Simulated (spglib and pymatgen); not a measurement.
## Sm₃(Al₃Os)₄ in P6₃/mmc

```cif
data_Al24Os8Sm6
_chemical_formula_sum 'Sm6 Al24 Os8'
_space_group_name_H-M_alt 'P63/mmc'
_space_group_IT_number 194
_space_group_name_Hall '-P 6c 2c'
_cell_length_a 8.82719
_cell_length_b 8.82719
_cell_length_c 9.60203
_cell_angle_alpha 90.000
_cell_angle_beta 90.000
_cell_angle_gamma 120.000
loop_
_atom_site_label
_atom_site_type_symbol
_atom_site_symmetry_multiplicity
_atom_site_Wyckoff_symbol
_atom_site_fract_x
_atom_site_fract_y
_atom_site_fract_z
_atom_site_occupancy
Sm1 Sm 6 h 0.19290 0.38579 0.25000 1
Al1 Al 4 f 0.33333 0.66667 0.00798 1
Al2 Al 12 k 0.32663 0.16331 0.07388 1
Al3 Al 6 h 0.56205 0.12410 0.25000 1
Al4 Al 2 b 0.00000 0.00000 0.25000 1
Os1 Os 6 g 0.50000 0.50000 0.50000 1
Os2 Os 2 a 0.00000 0.00000 0.00000 1
```

Decompose the zone-centre vibrations into irreducible representations and say which are IR or Raman active.

Point group 6/mmm, 38 atoms in the primitive cell, 114 modes. Γ = 5A1g + 3A2g + 6B1g + B2g + 6E1g + 9E2g + 2A1u + 9A2u + 4B1u + 8B2u + 13E1u + 10E2u. Acoustic: A2u + E1u. IR active: 8A2u + 12E1u. Raman active: 5A1g + 6E1g + 9E2g. Silent: 3A2g + 6B1g + B2g + 2A1u + 4B1u + 8B2u + 10E2u. (Labels as in phonopy's character tables, standard setting.)

Coordinates from mp-1208935 of the Materials Project (computed, not measured). Analysis: spglib and pymatgen, 0.01 Å.
